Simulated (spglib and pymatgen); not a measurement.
## Lu₃AlN in Pm-3m

```cif
data_AlLu3N
_chemical_formula_sum 'Lu3 Al1 N1'
_space_group_name_H-M_alt 'Pm-3m'
_space_group_IT_number 221
_space_group_name_Hall '-P 4 2 3'
_cell_length_a 4.60314
_cell_length_b 4.60314
_cell_length_c 4.60314
_cell_angle_alpha 90.000
_cell_angle_beta 90.000
_cell_angle_gamma 90.000
loop_
_atom_site_label
_atom_site_type_symbol
_atom_site_symmetry_multiplicity
_atom_site_Wyckoff_symbol
_atom_site_fract_x
_atom_site_fract_y
_atom_site_fract_z
_atom_site_occupancy
Lu1 Lu 3 c 0.00000 0.50000 0.50000 1
Al1 Al 1 a 0.00000 0.00000 0.00000 1
N1 N 1 b 0.50000 0.50000 0.50000 1
```

### Question
What layers does a cut along (211) meet, and what is the surface unit cell?

### Answer
Surface mesh 6.510 Å × 7.973 Å, angle 90.0°, area 51.90 Å². The stacking repeats (up to a lateral shift) every 1.879 Å. Layers (atoms within 0.1 Å grouped), per mesh:

| layer | height (Å) | atoms | gap to next (Å) |
|---|---|---|---|
| 1 | 0.00 | N Lu Al | 0.94 |
| 2 | 0.94 | Lu2 | 0.94 |

Structure: Materials Project mp-1017627, relaxed with DFT. (spglib and pymatgen; tolerance 0.01 Å.)
